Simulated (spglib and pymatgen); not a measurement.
An unreduced description of a crystal follows.

```yaml
crystal:
  lattice:
    - [9.21029, -14.61563, 0.00000]
    - [-7.16695, 14.61563, 9.68925]
    - [-9.21029, 0.00000, 0.00000]
  atoms:
    - { symbol: Al, position: [0.81532, 0.54323, 0.15492] }
    - { symbol: Al, position: [0.69744, 0.04323, 0.03704] }
    - { symbol: Al, position: [0.38012, 0.22591, 0.85412] }
    - { symbol: Al, position: [0.49800, 0.72591, 0.97200] }
    - { symbol: Cs, position: [0.81990, 0.79633, 0.10158] }
    - { symbol: Cs, position: [0.48773, 0.89929, 0.51869] }
    - { symbol: Cs, position: [0.90513, 0.77258, 0.66474] }
    - { symbol: Cs, position: [0.37554, 0.97281, 0.90746] }
    - { symbol: Cs, position: [0.19906, 0.29633, 0.48074] }
    - { symbol: Cs, position: [0.06633, 0.27258, 0.82594] }
    - { symbol: Cs, position: [0.70771, 0.86985, 0.49035] }
    - { symbol: Cs, position: [0.45829, 0.36985, 0.24093] }
    - { symbol: Cs, position: [0.73715, 0.39929, 0.76811] }
    - { symbol: Cs, position: [0.29031, 0.99656, 0.34430] }
    - { symbol: Cs, position: [0.12911, 0.49656, 0.18310] }
    - { symbol: Cs, position: [0.99638, 0.47281, 0.52830] }
    - { symbol: Te, position: [0.60190, 0.49562, 0.86724] }
    - { symbol: Te, position: [0.91720, 0.64624, 0.43757] }
    - { symbol: Te, position: [0.45682, 0.57835, 0.21401] }
    - { symbol: Te, position: [0.39386, 0.62290, 0.68709] }
    - { symbol: Te, position: [0.27824, 0.12290, 0.57147] }
    - { symbol: Te, position: [0.81564, 0.99562, 0.08098] }
    - { symbol: Te, position: [0.12618, 0.07835, 0.88337] }
    - { symbol: Te, position: [0.59354, 0.27352, 0.14180] }
    - { symbol: Te, position: [0.73862, 0.19079, 0.79503] }
    - { symbol: Te, position: [0.06926, 0.69079, 0.12567] }
    - { symbol: Te, position: [0.37980, 0.77352, 0.92806] }
    - { symbol: Te, position: [0.80158, 0.14624, 0.32195] }
```

Task: Find the space group, the conventional cell and the occupied Wyckoff positions.

Result: Monoclinic, point group 2/m, Pearson symbol mP28; the primitive cell holds 28 atoms. Sites, in one of the equivalent choices of origin:

Space group P2₁/c (No. 14); a = 9.210 Å, b = 14.616 Å, c = 12.052 Å, α = γ = 90.00°, β = 126.49°

```tsv
atom	site	symmetry	x	y	z
Cs	4e	1	0.3528	0.5806	0.1120
Cs	4e	1	0.1251	0.1896	0.4118
Cs	4e	1	0.3758	0.8753	0.0147
Al	4e	1	0.0672	0.9411	0.1587
Te	4e	1	0.1415	0.1069	0.1110
Te	4e	1	0.6496	0.3347	0.1938
Te	4e	1	0.1136	0.4422	0.2383
```

Structure: Materials Project mp-1193748, relaxed with DFT. By spglib and pymatgen, symprec 0.01 Å.
